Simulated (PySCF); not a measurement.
Gas-phase reaction: GaNH₂ + 4 H = GaH₃.NH₃

Method: PySCF energies plus ideal-gas RRHO corrections (1 bar). † marks an energy on the PBE0/def2-TZVP geometry and frequencies; other levels use their own. MP2 freezes the core. 6-31G* has spherical d functions here. Open shells (unrestricted): H (multiplicity 2); the rest are closed-shell singlets. Ga: all electrons, no relativistic terms. Adducts (GaH₃.NH₃) have no counterpoise correction, and HF, PBE, BLYP, B3LYP and PBE0 lack dispersion. GaNH₂, GaH₃.NH₃: computed as isolated molecules; such fragments, hydroxides, amides, oligomers or adducts are transient or little studied in the gas. MP2 isn't extrapolated to the basis-set limit.

MP2/def2-TZVPP† gives ΔH°(298 K) = -924 kJ.

Task: What do HF/6-31G*, r2SCAN/def2-TZVP†, BLYP/def2-TZVP† give?

Result: HF/6-31G*: -755 kJ; r2SCAN/def2-TZVP†: -957 kJ; BLYP/def2-TZVP†: -907 kJ. For scale, ΔH°(298 K) is -924 kJ at this level, -955 kJ at ωB97M-V/def2-TZVP†, and runs from -1074 to -751 kJ over the 20 levels computed.
